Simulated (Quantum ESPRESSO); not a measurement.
Field gradients of K₂TlInCl₆ from the PAW reconstruction of the field gradient on a scalar-relativistic PBE ground state (a modified build of Quantum ESPRESSO, JTH datasets), 25 Ha, k-mesh 4×4×4 through Γ:

```yaml
crystal:
  lattice:
    - [0.00000, 5.56661, 5.56661]
    - [5.56661, 0.00000, 5.56661]
    - [5.56661, 5.56661, 0.00000]
  atoms:
    - { symbol: K, position: [0.75000, 0.75000, 0.75000] }
    - { symbol: K, position: [0.25000, 0.25000, 0.25000] }
    - { symbol: Tl, position: [0.50000, 0.50000, 0.50000] }
    - { symbol: In, position: [0.00000, 0.00000, 0.00000] }
    - { symbol: Cl, position: [0.77145, 0.22855, 0.22855] }
    - { symbol: Cl, position: [0.22855, 0.77145, 0.77145] }
    - { symbol: Cl, position: [0.22855, 0.77145, 0.22855] }
    - { symbol: Cl, position: [0.77145, 0.22855, 0.77145] }
    - { symbol: Cl, position: [0.22855, 0.22855, 0.77145] }
    - { symbol: Cl, position: [0.77145, 0.77145, 0.22855] }
```
The cell comes from the Materials Project (a computed structure). It is K2TlInCl6 in Fm-3m; whether this form has been observed was not checked. Stability against distortions was not tested.

Vzz is the sum of three terms, each taken along its main axis: the smooth valence density, the ions (nucleus and frozen core) with the augmentation charges of all other spheres, and the all-electron minus smooth density in the atom's own sphere. The split hangs on the datasets.  Cores are frozen. Against all-electron runs on small test molecules, this scheme's |Vzz| missed by −3 to −9 % on Cl.

| site | smooth valence density | ions and other spheres | own sphere | Vzz (a.u.) |
|---|---|---|---|---|
| Cl (atoms 5, 6, 7, 8, 9, 10) | -0.099 | 0.198 | ? | ? |

Question: Some entries are withheld; supply them.

Answer: 
- Cl (atoms 5, 6, 7, 8, 9, 10), own sphere: 1.178
- Cl (atoms 5, 6, 7, 8, 9, 10), Vzz (a.u.): 1.277
